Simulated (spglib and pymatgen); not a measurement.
```cif
data_Cl18Rb6Sr6
_chemical_formula_sum 'Rb6 Sr6 Cl18'
_space_group_name_H-M_alt 'R-3 :H'
_space_group_IT_number 148
_space_group_name_Hall '-R 3'
_cell_length_a 7.67476
_cell_length_b 7.67476
_cell_length_c 21.41913
_cell_angle_alpha 90.000
_cell_angle_beta 90.000
_cell_angle_gamma 120.000
loop_
_atom_site_label
_atom_site_type_symbol
_atom_site_symmetry_multiplicity
_atom_site_Wyckoff_symbol
_atom_site_fract_x
_atom_site_fract_y
_atom_site_fract_z
_atom_site_occupancy
Rb1 Rb 6 c 0.00000 0.00000 0.14080 1
Sr1 Sr 6 c 0.00000 0.00000 0.34363 1
Cl1 Cl 18 f 0.03779 0.31209 0.25718 1
```

### Question
List the strongest reflections for Co Kα radiation (λ = 1.79026 Å).

### Answer
Simulated powder pattern, Co Kα, λ = 1.79026 Å (kinematic, ideal powder, no thermal factors, no anomalous dispersion; the 30 strongest lines at most, above 1 %, up to 2θ = 90°):

```json
[
 {"2θ (°)": "18.24", "d (Å)": "5.647", "I/Imax (%)": "53", "hkl": "(0 1 -1 2)"},
 {"2θ (°)": "24.79", "d (Å)": "4.170", "I/Imax (%)": "88", "hkl": "(1 0 -1 4)"},
 {"2θ (°)": "26.98", "d (Å)": "3.837", "I/Imax (%)": "67", "hkl": "(1 1 -2 0)"},
 {"2θ (°)": "30.71", "d (Å)": "3.380", "I/Imax (%)": "47", "hkl": "(1 1 -2 3)+(2 -1 -1 3)"},
 {"2θ (°)": "36.96", "d (Å)": "2.824", "I/Imax (%)": "53", "hkl": "(0 2 -2 4)"},
 {"2θ (°)": "39.86", "d (Å)": "2.626", "I/Imax (%)": "6.9", "hkl": "(2 0 -2 5)"},
 {"2θ (°)": "40.06", "d (Å)": "2.614", "I/Imax (%)": "100", "hkl": "(1 1 -2 6)+(2 -1 -1 6)"},
 {"2θ (°)": "42.25", "d (Å)": "2.483", "I/Imax (%)": "8.3", "hkl": "(0 1 -1 8)"},
 {"2θ (°)": "42.94", "d (Å)": "2.446", "I/Imax (%)": "5.8", "hkl": "(1 2 -3 2)+(3 -2 -1 2)"},
 {"2θ (°)": "46.36", "d (Å)": "2.274", "I/Imax (%)": "50", "hkl": "(2 1 -3 4)+(3 -1 -2 4)"},
 {"2θ (°)": "47.66", "d (Å)": "2.216", "I/Imax (%)": "59", "hkl": "(3 0 -3 0)"},
 {"2θ (°)": "48.80", "d (Å)": "2.167", "I/Imax (%)": "5.0", "hkl": "(1 2 -3 5)+(3 -2 -1 5)"},
 {"2θ (°)": "52.09", "d (Å)": "2.039", "I/Imax (%)": "20", "hkl": "(1 0 -1 10)"},
 {"2θ (°)": "52.54", "d (Å)": "2.023", "I/Imax (%)": "17", "hkl": "(2 -1 -1 9)+(1 1 -2 9)"},
 {"2θ (°)": "55.62", "d (Å)": "1.919", "I/Imax (%)": "13", "hkl": "(2 2 -4 0)"},
 {"2θ (°)": "59.04", "d (Å)": "1.817", "I/Imax (%)": "8.5", "hkl": "(4 -1 -3 2)+(3 1 -4 2)"},
 {"2θ (°)": "59.63", "d (Å)": "1.800", "I/Imax (%)": "10", "hkl": "(0 2 -2 10)"},
 {"2θ (°)": "61.80", "d (Å)": "1.743", "I/Imax (%)": "14", "hkl": "(4 -3 -1 4)+(1 3 -4 4)"},
 {"2θ (°)": "63.96", "d (Å)": "1.690", "I/Imax (%)": "20", "hkl": "(4 -2 -2 6)+(2 2 -4 6)"},
 {"2θ (°)": "66.62", "d (Å)": "1.630", "I/Imax (%)": "16", "hkl": "(3 -1 -2 10)+(2 1 -3 10)"},
 {"2θ (°)": "72.25", "d (Å)": "1.518", "I/Imax (%)": "5.6", "hkl": "(4 -1 -3 8)+(3 1 -4 8)"},
 {"2θ (°)": "75.23", "d (Å)": "1.467", "I/Imax (%)": "14", "hkl": "(5 -2 -3 4)+(3 2 -5 4)"},
 {"2θ (°)": "76.22", "d (Å)": "1.450", "I/Imax (%)": "11", "hkl": "(1 4 -5 0)+(4 1 -5 0)"},
 {"2θ (°)": "79.68", "d (Å)": "1.397", "I/Imax (%)": "14", "hkl": "(1 3 -4 10)+(4 -3 -1 10)"},
 {"2θ (°)": "80.20", "d (Å)": "1.390", "I/Imax (%)": "5.1", "hkl": "(2 0 -2 14)"},
 {"2θ (°)": "83.54", "d (Å)": "1.344", "I/Imax (%)": "18", "hkl": "(4 1 -5 6)+(5 -4 -1 6)"},
 {"2θ (°)": "85.97", "d (Å)": "1.313", "I/Imax (%)": "6.6", "hkl": "(4 0 -4 10)"},
 {"2θ (°)": "86.48", "d (Å)": "1.307", "I/Imax (%)": "5.4", "hkl": "(1 2 -3 14)+(3 -2 -1 14)"},
 {"2θ (°)": "87.87", "d (Å)": "1.290", "I/Imax (%)": "5.1", "hkl": "(0 5 -5 4)"},
 {"2θ (°)": "88.82", "d (Å)": "1.279", "I/Imax (%)": "6.9", "hkl": "(3 3 -6 0)"}
]
```

Coordinates from mp-998755 of the Materials Project (computed, not measured). Worked out with spglib and pymatgen to 0.01 Å.
